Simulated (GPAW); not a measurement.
# Ni K ELNES/XANES of NiO2 (R-3m) from DFT, part 2 of 3

Aim: the near-edge shape at the Ni K edge of NiO2 (R-3m), and what the core hole does to it.

GPAW 26.7.0; X-ray absorption from dipole matrix elements to empty bands, plane-wave PAW LDA+U.

So far. Step 2 (The field without a hole): The mesh shows a gap of 1.93 eV, so the hole is first treated in a charged cell, without the excited electron. Step 3 (Spectrum without a core hole, Ni atom 1): Main maxima below 30 eV (height): 19.0 eV (3.56). A K edge sees empty p states. The first eV above the zero hold little dipole weight, as the lowest empty bands are of d character; the main edge, of 4p character, rises through 0.6 near 10 eV above the zero.

### Step 4. Supercell without a hole, the energy reference

Level of this step: plane-wave PAW DFT, LDA+U, self-consistent field (GPAW).

The photon energy needs a difference of total energies, so the cell and mesh of the coming hole run are first run without a hole.

scf.py

```python
import numpy as np
from ase import Atoms
from ase.parallel import parprint, paropen
from gpaw import GPAW, PW, FermiDirac, Mixer, MixerDif, setup_paths
from gpaw.test import gen
setup_paths.insert(0, '.')
gen('Ni', name='nch1s', xcname='LDA', corehole=(1, 0, 0), write_xml=True)
from gpaw.mpi import world
world.barrier()

atoms = Atoms('Ni7O14',
    cell=[[-1.4021289, -7.28567547, 0],
     [-5.60851559, 4.85711698, 0],
     [-1.4021289, 4.04759748, -6.97429476]],
    scaled_positions=[[0, 0, 0],
     [0.42857143, 0.14285714, 0],
     [0.28571429, 0.42857143, 0],
     [0.85714286, 0.28571429, 0],
     [0.71428571, 0.57142857, 0],
     [0.57142857, 0.85714286, 0],
     [0.14285714, 0.71428571, 0],
     [0.621211, 0.378789, 0.863633],
     [0.04978243, 0.52164614, 0.863633],
     [0.90692529, 0.80736043, 0.863633],
     [0.47835386, 0.66450329, 0.863633],
     [0.33549671, 0.95021757, 0.863633],
     [0.19263957, 0.23593186, 0.863633],
     [0.76406814, 0.09307471, 0.863633],
     [0.378789, 0.621211, 0.136367],
     [0.80736043, 0.76406814, 0.136367],
     [0.66450329, 0.04978243, 0.136367],
     [0.23593186, 0.90692529, 0.136367],
     [0.09307471, 0.19263957, 0.136367],
     [0.95021757, 0.47835386, 0.136367],
     [0.52164614, 0.33549671, 0.136367]],
    magmoms=[2.0, 2.0, 2.0, 2.0, 2.0, 2.0, 2.0, 0.0, 0.0, 0.0, 0.0, 0.0, 0.0, 0.0, 0.0, 0.0, 0.0, 0.0, 0.0, 0.0, 0.0],
    pbc=True)
atoms.calc = calc = GPAW(legacy_gpaw=True, mode=PW(500), xc='LDA', setups={'Ni': ':d,5', 0: 'nch1s:d,5'},
    kpts={'size': (2, 2, 2), 'gamma': True}, occupations=FermiDirac(0.02),
    charge=0, mixer=MixerDif(0.05, 8, 50), maxiter=150,
    convergence={'density': 0.0001}, txt='scf.txt')
energy = atoms.get_potential_energy() + calc.get_reference_energy()
ef = calc.get_fermi_level()
out = dict(energy=energy, fermi=ef, forces=atoms.get_forces().tolist(), magmoms=atoms.get_magnetic_moments().tolist())
parprint(f'all-electron energy {energy:.4f} eV, Fermi level {ef:.4f} eV')
ev = np.array([[calc.get_eigenvalues(k, s) for k in range(len(calc.get_ibz_k_points()))] for s in range(calc.get_number_of_spins())])
out['homo'], out['lumo'], out['counts'] = ev[ev < ef].max(), ev[ev > ef].min(), sorted(set((ev < ef).sum((0, 2)).tolist()))
out['filled'] = (ev[:, 0] < ef).sum(1).tolist()
import json
with paropen('out.json', 'w') as f:
    json.dump(out, f)
```

The run is started by

```bash
> OMP_NUM_THREADS=1 mpirun -n 4 gpaw python scf.py
```

Numbers of over 12 decimals in the logs are rounded to 6 here.

The program printed:

```text
Input parameters:
  convergence: {density: 0.0001}
  kpts: {gamma: True,
         size: (2, 2, 2)}
  maxiter: 150
  mixer: {backend: pulay,
          beta: 0.05,
          method: difference,
          nmaxold: 8,
          weight: 50}
  mode: {ecut: 500.0,
         name: pw}
  occupations: {fixmagmom: False,
                name: fermi-dirac,
                width: 0.02}
  setups: {0: nch1s:d,5,
           Ni: :d,5}

[...]
*s    :     0.784720
3p(6) :    -2.618967     0.052480
4p(0) :    -0.049170     1.003908
3d(8) :    -0.335915     0.225674
*d    :     0.664085
--------------------------------

Diagonalizing with gridspacing h=0.050

state   all-electron     PAW
-------------------------------
4s:      -0.215280    -0.215531
3p:      -2.618967    -2.619713
3d:      -0.335915    -0.336667
*f:                    0.071842
-------------------------------
all-electron energy -317628.3714 eV, Fermi level -0.8076 eV
[key lines of the parts left out:]
Converged after 28 iterations.
Dipole moment: (0.000000, 0.000000, 0.000000) |e|*Ang
Free energy:   -133.487339
Fermi level: -0.80758
```

Elapsed: 4.1 min, on 4 MPI ranks of AMD EPYC 7R13 (Zen 3), shared host; peak memory 0.69 GiB.

Reference energy: -317628.371 eV with the cores included.

### Step 5. Spectrum with FCH, Ni atom 1

The holes are 7.4 Å apart. In GPAW the data set carries the hole's charge, so charge=0 means a charged cell and charge=-1 a neutral one. The excited electron is left out and a uniform background balances the charge. After the field has converged, empty bands are computed with the density fixed and the dipole matrix elements are summed.

xas.py

```python
import numpy as np
from ase import Atoms
from ase.parallel import parprint, paropen
from gpaw import GPAW, PW, FermiDirac, Mixer, MixerDif, setup_paths
from gpaw.test import gen
setup_paths.insert(0, '.')
gen('Ni', name='fch1s', xcname='LDA', corehole=(1, 0, 1), write_xml=True)
from gpaw.mpi import world
world.barrier()

atoms = Atoms('Ni7O14',
    cell=[[-1.4021289, -7.28567547, 0],
     [-5.60851559, 4.85711698, 0],
     [-1.4021289, 4.04759748, -6.97429476]],
    scaled_positions=[[0, 0, 0],
     [0.42857143, 0.14285714, 0],
     [0.28571429, 0.42857143, 0],
     [0.85714286, 0.28571429, 0],
     [0.71428571, 0.57142857, 0],
     [0.57142857, 0.85714286, 0],
     [0.14285714, 0.71428571, 0],
     [0.621211, 0.378789, 0.863633],
     [0.04978243, 0.52164614, 0.863633],
     [0.90692529, 0.80736043, 0.863633],
     [0.47835386, 0.66450329, 0.863633],
     [0.33549671, 0.95021757, 0.863633],
     [0.19263957, 0.23593186, 0.863633],
     [0.76406814, 0.09307471, 0.863633],
     [0.378789, 0.621211, 0.136367],
     [0.80736043, 0.76406814, 0.136367],
     [0.66450329, 0.04978243, 0.136367],
     [0.23593186, 0.90692529, 0.136367],
     [0.09307471, 0.19263957, 0.136367],
     [0.95021757, 0.47835386, 0.136367],
     [0.52164614, 0.33549671, 0.136367]],
    magmoms=[2.0, 2.0, 2.0, 2.0, 2.0, 2.0, 2.0, 0.0, 0.0, 0.0, 0.0, 0.0, 0.0, 0.0, 0.0, 0.0, 0.0, 0.0, 0.0, 0.0, 0.0],
    pbc=True)
atoms.calc = calc = GPAW(legacy_gpaw=True, mode=PW(500), xc='LDA', setups={'Ni': ':d,5', 0: 'fch1s:d,5'},
    kpts={'size': (2, 2, 2), 'gamma': True}, occupations=FermiDirac(0.02),
    charge=0, mixer=MixerDif(0.05, 8, 50), maxiter=150,
    convergence={'density': 0.0001}, txt='scf.txt')
energy = atoms.get_potential_energy() + calc.get_reference_energy()
ef = calc.get_fermi_level()
out = dict(energy=energy, fermi=ef, forces=atoms.get_forces().tolist(), magmoms=atoms.get_magnetic_moments().tolist())
parprint(f'all-electron energy {energy:.4f} eV, Fermi level {ef:.4f} eV')
ev = np.array([[calc.get_eigenvalues(k, s) for k in range(len(calc.get_ibz_k_points()))] for s in range(calc.get_number_of_spins())])
out['homo'], out['lumo'], out['counts'] = ev[ev < ef].max(), ev[ev > ef].min(), sorted(set((ev < ef).sum((0, 2)).tolist()))
out['filled'] = (ev[:, 0] < ef).sum(1).tolist()

from ase.units import Ha
from gpaw.xas import dipole_matrix_elements
nb = int(calc.get_number_of_electrons() / 2) + 235
top, nb = nb, nb + 8 + nb // 12
nscf = calc.fixed_density(kpts={'size': (2, 2, 2), 'gamma': True}, nbands=nb,
    convergence={'bands': top, 'eigenstates': 1e-5}, maxiter=60, txt='nscf.txt')
cell = atoms.cell.array
ops = [cell.T @ U.T @ np.linalg.inv(cell.T) for U in nscf.wfs.kd.symmetry.op_scc]
filled = [98, 98]  # bands filled in the ground state, by spin
E = np.arange(-6, 34, 0.1)
fwhm = np.interp(E, [4, 25], [1.44, 3.5])
Y, X, zero, highest = 0, 0, 1e9, 1e9
for spin in range(nscf.get_number_of_spins()):
    wfs = nscf.wfs
    A = dipole_matrix_elements(wfs.setups[0])
    eps = np.zeros((wfs.kd.nibzkpts, nb))
    d = np.zeros((3, A.shape[1], wfs.kd.nibzkpts, nb), complex)
    for kpt in wfs.kpt_u:
        if kpt.s == spin and 0 in kpt.P_ani:
            eps[kpt.k] = kpt.eps_n * Ha
            d[:, :, kpt.k] = (kpt.weight * wfs.nspins / 2) ** 0.5 * np.inner(A, kpt.P_ani[0])
    world.sum(eps)
    world.sum(d)
    T = np.einsum('amkn,bmkn->abkn', d, d.conj()).real
    T = sum(np.einsum('ai,ijkn,bj->abkn', R, T, R) for R in ops) / len(ops)
    empty = np.ones_like(eps, bool) & (np.arange(nb) >= filled[spin])
    zero, highest = min(zero, eps[empty].min()), min(highest, eps[:, top - 1].min())
    lines = [(eps, T, empty)] if spin == 0 else lines + [(eps, T, empty)]
for eps, T, empty in lines:
    f = np.einsum('aakn->akn', T).reshape(3, -1)
    x = eps.ravel() - zero
    w = np.interp(x, E, fwhm) / 2.35482
    g = np.exp(-0.5 * ((E[:, None] - x) / w) ** 2) / (w * (2 * np.pi) ** 0.5)
    Y = Y + (f * empty.ravel()) @ g.T
    X = X + (f * ~empty.ravel()) @ g.T
out.update(E=E.round(2).tolist(), xas=Y.tolist(), xes=X.tolist(), zero=zero, valid=highest - zero, nk=len(eps), nb=nb)
for i in range(0, len(E), 10):
    parprint(f'{E[i]:7.2f}', *(f'{v:10.3e}' for v in Y[:, i]))
import json
with paropen('out.json', 'w') as f:
    json.dump(out, f)
```

The run is started by

```bash
> OMP_NUM_THREADS=1 mpirun -n 4 gpaw python xas.py
```

The program printed:

```text
Input parameters:
  convergence: {density: 0.0001}
  kpts: {gamma: True,
         size: (2, 2, 2)}
  maxiter: 150
  mixer: {backend: pulay,
          beta: 0.05,
          method: difference,
          nmaxold: 8,
          weight: 50}
  mode: {ecut: 500.0,
         name: pw}
  occupations: {fixmagmom: False,
                name: fermi-dirac,
                width: 0.02}
  setups: {0: fch1s:d,5,
           Ni: :d,5}

Initialize ...

[... PAW data sets ...]

Reference energy: -309138.496399  # eV

Spin-polarized calculation.
Initial magnetic moment: 14.000000

[... convergence settings ...]
Symmetries present (total): 2
  [... symmetry matrices ...]

8 k-points: 2 x 2 x 2 Monkhorst-Pack grid + [1/4,1/4,1/4]
8 k-points in the irreducible part of the Brillouin zone
       k-points in crystal coordinates                weights
   0:     0.00000000    0.00000000    0.00000000          1/8
   1:     0.00000000    0.00000000    0.50000000          1/8
   2:     0.00000000    0.50000000    0.00000000          1/8
   3:     0.00000000    0.50000000    0.50000000          1/8
   4:     0.50000000    0.00000000    0.00000000          1/8
   5:     0.50000000    0.00000000    0.50000000          1/8
   6:     0.50000000    0.50000000    0.00000000          1/8
   7:     0.50000000    0.50000000    0.50000000          1/8

Wave functions: Plane wave expansion
  Cutoff energy: 500.000 eV
  Number of coefficients (min, max): 8430, 8516
  Pulay-stress correction: 0.000000 eV/Ang^3 (de/decut=0.000000)
  Using FFTW library
  Wavefunction extrapolation:
    Improved wavefunction reuse through dual PAW basis

Occupation numbers: Fermi-Dirac:
  width: 0.0200  # eV

Eigensolver
   Davidson(niter=2)

Densities:
  Coarse grid: 40*40*45 grid
  Fine grid: 80*80*90 grid
  Total Charge: 1.000000

Density mixing:
  Method: difference
  Backend: pulay
  Linear mixing parameter: 0.05
  old densities: 8
  Width of damping distribution: 1.1
  Damping of long wavelength oscillations: 50

[... Hamiltonian set-up ...]
Number of atoms: 21
Number of atomic orbitals: 140
Number of bands in calculation: 130
Number of valence electrons: 196
Bands to converge: occupied

... initialized

Initializing position-dependent things.

Density initialized from atomic densities
Creating initial wave functions:
  130 bands from LCAO basis set

                O  Ni
              Ni    Ni     Ni
                  O     O
             O  Ni O  Ni
                 Ni
              OO     O
                O     O

           O      O
                   O

Atomic positions and initial magnetic moments

Positions:
   0 Ni     0.000000    0.000000    0.000000    ( 0.0000,  0.0000,  2.0000)
   1 Ni    -1.402129   -2.428559    0.000000    ( 0.0000,  0.0000,  2.0000)
   2 Ni    -2.804258   -0.000000    0.000000    ( 0.0000,  0.0000,  2.0000)
   3 Ni    -2.804258   -4.857117    0.000000    ( 0.0000,  0.0000,  2.0000)
   4 Ni    -4.206387   -2.428558    0.000000    ( 0.0000,  0.0000,  2.0000)
   5 Ni    -5.608516    0.000000    0.000000    ( 0.0000,  0.0000,  2.0000)
   6 Ni    -4.206387    2.428558    0.000000    ( 0.0000,  0.0000,  2.0000)
[...]
18 O     -1.402129    0.809520   -0.951064    ( 0.0000,  0.0000,  0.0000)
  19 O     -4.206387   -4.047597   -0.951064    ( 0.0000,  0.0000,  0.0000)
  20 O     -2.804258   -1.619039   -0.951064    ( 0.0000,  0.0000,  0.0000)

Unit cell:
           periodic     x           y           z      points  spacing
  1. axis:    yes   -1.402129   -7.285675    0.000000    40     0.1536
  2. axis:    yes   -5.608516    4.857117    0.000000    40     0.1536
  3. axis:    yes   -1.402129    4.047597   -6.974295    45     0.1550

  Lengths:   7.419369   7.419369   8.184730
  Angles:   63.047955 116.952045 120.000000

Effective grid spacing dv^(1/3) = 0.1665

iter:   1  -184.012066                   +14.0304
[...]
3 Ni ( 0.000000,  0.000000, -0.000616)
   4 Ni ( 0.000000,  0.000000, -0.000618)
   5 Ni ( 0.000000,  0.000000, -0.000615)
   6 Ni ( 0.000000,  0.000000, -0.000616)
   7 O  ( 0.000000,  0.000000,  0.000197)
   8 O  ( 0.000000,  0.000000,  0.000247)
   9 O  ( 0.000000,  0.000000,  0.001902)
  10 O  ( 0.000000,  0.000000,  0.000248)
  11 O  ( 0.000000,  0.000000,  0.000247)
  12 O  ( 0.000000,  0.000000,  0.001902)
  13 O  ( 0.000000,  0.000000,  0.001903)
[...]
18 O  ( 0.000000,  0.000000,  0.001902)
  19 O  ( 0.000000,  0.000000,  0.000247)
  20 O  ( 0.000000,  0.000000,  0.000248)

Energy contributions relative to reference atoms: (reference = -309138.496399)

Kinetic:       +122.361647
Potential:     -129.361407
External:        +0.000000
XC:            -168.284392
Entropy (-ST):   -0.000000
Local:           -0.727980
SIC:             +0.000000
--------------------------
Free energy:   -176.012132
Extrapolated:  -176.012132

Spin contamination: 0.022134 electrons
Showing only first 2 kpts
                      Up                     Down
 Kpt  Band  Eigenvalues  Occupancy  Eigenvalues  Occupancy
  0    96     -2.42311    1.00000     -2.42227    1.00000
  0    97     -2.42252    1.00000     -2.42169    1.00000
  0    98     -1.16281    0.00000     -1.17841    0.00000
  0    99     -1.16209    0.00000     -1.17772    0.00000

  1    96     -2.42953    1.00000     -2.42873    1.00000
  1    97     -2.42889    1.00000     -2.42809    1.00000
  1    98     -1.16652    0.00000     -1.18212    0.00000
  1    99     -1.16581    0.00000     -1.18143    0.00000

Fermi level: -1.71183

Gap: 1.000 eV
Transition (v -> c):
  (s=1, k=2, n=97, [0.00, 0.50, 0.00]) -> (s=1, k=4, n=98, [0.50, 0.00, 0.00])
Direct/indirect transitions are different
Direct gap: 1.000 eV
Transition at: (s=1, k=4, n=97, [0.50, 0.00, 0.00])

Forces in eV/Ang:
  0 Ni    0.00000    0.00000    0.00000
  1 Ni   -0.14504   -0.33033   -0.02240
  2 Ni   -0.35821   -0.03964    0.02291
  3 Ni   -0.21378    0.29065   -0.02327
  4 Ni    0.35821    0.03964   -0.02291
  5 Ni    0.14504    0.33033    0.02240
  6 Ni    0.21378   -0.29065    0.02327
[...]
18 O    -0.08084    0.06656    0.85915
 19 O     0.10009   -0.09609    1.02078
 20 O    -0.13581   -0.03374    1.02079
Scalar-relativistic atomic LDA calculation for Ni (Nickel, Z=28)
Core hole in 1s state (1s occupation: 1.0)
600 radial gridpoints.
|------------------------------------------------|
|------------------------------------------------|
[... the atom generator's iteration count ...]

Energy contributions:
-------------------------
Kinetic:    +1223.879998
XC:           -53.069850
Potential:  -2381.487479
-------------------------
Total:      -1210.677332

state      eigenvalue         ekin         rmax
-----------------------------------------------
1s^1.0 :  -313.251645   396.006150        0.035
2s^2.0 :   -38.906168    76.597504        0.200
2p^6.0 :   -34.441347    76.049442        0.159
3s^2.0 :    -4.869961    17.150216        0.620
3p^6.0 :    -3.433483    15.489639        0.618
3d^8.0 :    -0.952222    10.900287        0.583
4s^2.0 :    -0.570148     1.970813        1.987
4p^0.0 :    -0.336120     1.272665        2.418
-----------------------------------------------
(units: Bohr and Hartree)

Generating PAW setup
Kinetic energy of the core from tauc = 1048.795935139259
Cutoffs:
rc(s)=2.200
rc(p)=2.280
rc(d)=2.150
rc(vbar)=2.220
rc(comp)=2.180
rc(nct)=2.280

Kinetic energy of the core states: 1039.798244
Charge: 1.0
Core electrons: 11.0
Valence electrons: 16.0
Pseudo-core charge: 0.029719
Shape function alpha=2.104
Pseudo-electron charge 3.652668
state    eigenvalue         norm
--------------------------------
4s(2) :    -0.570148     1.118509
*s    :     0.429852
3p(6) :    -3.433483     0.035119
4p(0) :    -0.336120     1.018635
3d(8) :    -0.952222     0.146902
*d    :     0.047778
--------------------------------

Diagonalizing with gridspacing h=0.050

state   all-electron     PAW
-------------------------------
4s:      -0.570148    -0.570533
3p:      -3.433483    -3.434132
3d:      -0.952222    -0.952912
*f:                   -0.019534
-------------------------------
all-electron energy -309314.5085 eV, Fermi level -1.7118 eV
  -6.00  3.592e-39  3.640e-39  4.969e-38
  -5.00  1.793e-31  1.811e-31  2.501e-30
  -4.00  6.395e-25  6.440e-25  8.974e-24
  -3.00  1.652e-19  1.659e-19  2.315e-18
  -2.00  3.154e-15  3.158e-15  4.326e-14
  -1.00  4.618e-12  4.613e-12  5.899e-11
  -0.00  5.659e-10  5.638e-10  5.932e-09
[...]
31.00  2.716e-07  2.716e-07  3.286e-07
  32.00  3.071e-07  3.071e-07  3.531e-07
  33.00  3.608e-07  3.607e-07  3.525e-07
[key lines of the parts left out:]
Converged after 24 iterations.
Dipole moment: (0.000000, -0.000000, 0.000000) |e|*Ang
```

The job ended after 9.7 min (4 MPI ranks; peak memory 1.2 GiB).

The Ni K spectrum, Ni atom 1, full core hole (charged cell) (energy from the lowest empty level; intensity scaled to a mean of 1 over the first 20 eV; polarised curves are means over the symmetry-equivalent atoms):

| E (eV) | isotropic | ε ⊥ c | ε ∥ c |
| --- | --- | --- | --- |
| -2.0 | 0.00 | 0.00 | 0.00 |
| -1.4 | 0.00 | 0.00 | 0.00 |
| -0.8 | 0.00 | 0.00 | 0.00 |
| -0.2 | 0.00 | 0.00 | 0.01 |
| 0.4 | 0.02 | 0.01 | 0.06 |
| 1.0 | 0.06 | 0.02 | 0.15 |
| 1.6 | 0.07 | 0.04 | 0.15 |
| 2.2 | 0.04 | 0.02 | 0.06 |
| 2.8 | 0.01 | 0.01 | 0.01 |
| 3.4 | 0.00 | 0.00 | 0.00 |
| 4.0 | 0.00 | 0.00 | 0.00 |
| 4.6 | 0.00 | 0.00 | 0.00 |
| 5.2 | 0.00 | 0.00 | 0.00 |
| 5.8 | 0.00 | 0.00 | 0.00 |
| 6.4 | 0.00 | 0.00 | 0.00 |
| 7.0 | 0.00 | 0.00 | 0.01 |
| 7.6 | 0.02 | 0.02 | 0.02 |
| 8.2 | 0.04 | 0.04 | 0.05 |
| 8.8 | 0.09 | 0.07 | 0.13 |
| 9.4 | 0.18 | 0.12 | 0.30 |
| 10.0 | 0.34 | 0.22 | 0.58 |
| 10.6 | 0.57 | 0.36 | 0.98 |
| 11.2 | 0.87 | 0.56 | 1.49 |
| 11.8 | 1.16 | 0.77 | 1.96 |
| 12.4 | 1.34 | 0.93 | 2.16 |
| 13.0 | 1.41 | 1.06 | 2.10 |
| 13.6 | 1.49 | 1.22 | 2.03 |
| 14.2 | 1.65 | 1.45 | 2.04 |
| 14.8 | 1.84 | 1.72 | 2.07 |
| 15.4 | 2.02 | 1.96 | 2.14 |
| 16.0 | 2.21 | 2.15 | 2.31 |
| 16.6 | 2.37 | 2.30 | 2.52 |
| 17.2 | 2.53 | 2.49 | 2.61 |
| 17.8 | 2.74 | 2.84 | 2.54 |
| 18.4 | 3.03 | 3.37 | 2.35 |
| 19.0 | 3.34 | 3.95 | 2.12 |
| 19.6 | 3.45 | 4.26 | 1.85 |
| 20.2 | 3.25 | 4.09 | 1.58 |
| 20.8 | 2.77 | 3.47 | 1.38 |
| 21.4 | 2.19 | 2.64 | 1.29 |
| 22.0 | 1.69 | 1.90 | 1.29 |
| 22.6 | 1.36 | 1.38 | 1.34 |
| 23.2 | 1.17 | 1.07 | 1.36 |
| 23.8 | 1.06 | 0.91 | 1.35 |
| 24.4 | 0.99 | 0.83 | 1.29 |
| 25.0 | 0.93 | 0.79 | 1.22 |
| 25.6 | 0.90 | 0.76 | 1.17 |
| 26.2 | 0.88 | 0.74 | 1.15 |
| 26.8 | 0.86 | 0.72 | 1.15 |
| 27.4 | 0.85 | 0.70 | 1.14 |
| 28.0 | 0.83 | 0.68 | 1.12 |
| 28.6 | 0.81 | 0.68 | 1.07 |
| 29.2 | 0.82 | 0.71 | 1.03 |
| 29.8 | 0.84 | 0.76 | 1.01 |
| 30.4 | 0.89 | 0.82 | 1.02 |
| 31.0 | 0.94 | 0.88 | 1.07 |
| 31.6 | 1.00 | 0.95 | 1.12 |

Main maxima below 30 eV (height): 19.5 eV (3.45). A K edge sees empty p states. The first eV above the zero hold little dipole weight, as the lowest empty bands are of d character; the main edge, of 4p character, rises through 0.6 near 11 eV above the zero.

The hole costs E(hole) − E(ground) = 8313.86 eV, and the lowest empty level of the hole cell on the spectrum's mesh lies at -1.23 eV, which puts the zero at 8312.64 eV.

### Step 6. Excitation energy, Ni atom 1

With the excited electron kept in the cell the system stays neutral, and the energy difference is an excitation energy by itself. In a small cell that electron takes up a good share of the lowest empty band, or all of one, which shifts the value from the true onset.

Changed against the first core-hole run: core hole to XCH, with the smearing that suits a partly filled band.

scf.py, as its differences from that of step 4:

```diff
@@ -6,3 +6,3 @@
 setup_paths.insert(0, '.')
-gen('Ni', name='nch1s', xcname='LDA', corehole=(1, 0, 0), write_xml=True)
+gen('Ni', name='fch1s', xcname='LDA', corehole=(1, 0, 1), write_xml=True)
 from gpaw.mpi import world
@@ -37,5 +37,5 @@
     pbc=True)
-atoms.calc = calc = GPAW(legacy_gpaw=True, mode=PW(500), xc='LDA', setups={'Ni': ':d,5', 0: 'nch1s:d,5'},
-    kpts={'size': (2, 2, 2), 'gamma': True}, occupations=FermiDirac(0.02),
-    charge=0, mixer=MixerDif(0.05, 8, 50), maxiter=150,
+atoms.calc = calc = GPAW(legacy_gpaw=True, mode=PW(500), xc='LDA', setups={'Ni': ':d,5', 0: 'fch1s:d,5'},
+    kpts={'size': (2, 2, 2), 'gamma': True}, occupations=FermiDirac(0.04),
+    charge=-1, mixer=MixerDif(0.05, 8, 50), maxiter=150,
     convergence={'density': 0.0001}, txt='scf.txt')
```

The run is started by

```bash
> OMP_NUM_THREADS=1 mpirun -n 4 gpaw python scf.py
```

The program printed:

```text
Input parameters:
  charge: -1
  convergence: {density: 0.0001}
  kpts: {gamma: True,
         size: (2, 2, 2)}
  maxiter: 150
  mixer: {backend: pulay,
          beta: 0.05,
          method: difference,
          nmaxold: 8,
          weight: 50}
  mode: {ecut: 500.0,
         name: pw}
  occupations: {fixmagmom: False,
                name: fermi-dirac,
                width: 0.04}
  setups: {0: fch1s:d,5,
[...]
*s    :     0.429852
3p(6) :    -3.433483     0.035119
4p(0) :    -0.336120     1.018635
3d(8) :    -0.952222     0.146902
*d    :     0.047778
--------------------------------

Diagonalizing with gridspacing h=0.050

state   all-electron     PAW
-------------------------------
4s:      -0.570148    -0.570533
3p:      -3.433483    -3.434132
3d:      -0.952222    -0.952912
*f:                   -0.019534
-------------------------------
all-electron energy -309315.5086 eV, Fermi level -0.7451 eV
[key lines of the parts left out:]
Converged after 31 iterations.
Dipole moment: (0.000000, -0.000000, 0.000000) |e|*Ang
Free energy:   -177.037870
Fermi level: -0.74508
```

Run time: 4.9 min. Hardware: 4 MPI ranks; peak memory 0.69 GiB.

The total-energy difference is 8312.86 eV.

(Part 2 of 3 ends here.)

[Banner, clock and machine lines of the logs are left out without a mark of their own.]

[Logs are printed without paths, hosts, clocks, repeated set-up lines and the standing remarks that a program may print on its own settings, such as how far it seeks lower states.]

[Hosts, paths, dates, database ids (printed as entryN), source tags and the programs' standing remarks are cut or masked in the printed files.]

[Lists of maxima count a maximum above −3 eV only where it reaches 4 % of the highest in the window and stands out from its surroundings by 2 % of it (1.5 % where it reaches 55 %); shoulders and weaker maxima are passed over, and of the rest the first, up to two pre-edge ones and the few strongest are named.]
